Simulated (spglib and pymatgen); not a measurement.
**ErPO4 structure problem**

Space group I4₁/amd, origin choice 1 (No. 141); a = 6.815 Å, b = 6.815 Å, c = 5.977 Å, α = 90.00°, β = 90.00°, γ = 90.00°

```json
[
 {"atom": "Er", "site": "4a", "symmetry": "-4m2", "x": "0.0000", "y": "0.0000", "z": "0.0000"},
 {"atom": "P", "site": "4b", "symmetry": "-4m2", "x": "0.0000", "y": "0.0000", "z": "0.5000"},
 {"atom": "O", "site": "16h", "symmetry": ".m.", "x": "0.3239", "y": "0.0000", "z": "0.0894"}
]
```

Task: Which reflections appear in the electron diffraction pattern down [010]?

Result: one of each Friedel pair, out to 0.68 1/Å (kinematic intensities, thin crystal, no double diffraction; above 0.5 % of the strongest):

```
hkl     g (1/Å)  d (Å)  I (%)
------  -------  -----  -----
101       0.223  4.493    5.1
1 0 -1    0.223  4.493    5.1
200       0.293  3.407    100
202       0.445  2.247    8.7
2 0 -2    0.445  2.247    8.7
301       0.471  2.123     17
3 0 -1    0.471  2.123     17
103       0.523  1.912     12
1 0 -3    0.523  1.912     12
400       0.587  1.704     39
303       0.668  1.498    1.8
3 0 -3    0.668  1.498    1.8
004       0.669  1.494    6.9
402       0.676  1.480    2.7
4 0 -2    0.676  1.480    2.7
```

The structure is the DFT-relaxed one (GGA, GGA+U or r2SCAN) of Materials Project entry mp-4006. Analysis: spglib and pymatgen, 0.01 Å.
